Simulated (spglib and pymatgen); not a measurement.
Simulated powder pattern, Fe Kα, λ = 1.93735 Å (kinematic, ideal powder, no thermal factors, no anomalous dispersion; the 14 strongest lines at most, above 1 %, up to 2θ = 90°):

```tsv
2θ (°)	I/Imax (%)
34.07	12
35.77	10
44.45	26
44.61	90
46.00	100
49.48	17
50.65	12
55.04	36
58.25	28
61.42	10
73.33	13
75.83	12
77.14	9.3
84.31	20
```

Q: To which candidate does the pattern belong?
A) Tb(GePd)2, I4/mmm (No. 139), a = b = 4.2515 Å, c = 10.0915 Å, α = β = γ = 90.00°
B) Tb(FeGe)2, I4/mmm (No. 139), a = b = 3.9249 Å, c = 10.8678 Å, α = β = γ = 90.00°
C) TbTiGe, I4/mmm (No. 139), a = b = 4.0306 Å, c = 15.3883 Å, α = β = γ = 90.00°
D) Tb3(CuGe)4, Immm (No. 71), a = 4.1926 Å, b = 6.6136 Å, c = 13.8876 Å, α = β = γ = 90.00°

A: D, Tb3(CuGe)4, Immm (No. 71), a = 4.1926 Å, b = 6.6136 Å, c = 13.8876 Å, α = β = γ = 90.00°

Other candidates: Tb(FeGe)2, DFT-relaxed, Materials Project mp-20264; TbTiGe, DFT-relaxed, Materials Project mp-10078; Tb(GePd)2, DFT-relaxed, Materials Project mp-5351.

Structure: Materials Project mp-3852, relaxed with DFT. (spglib and pymatgen; tolerance 0.01 Å.)
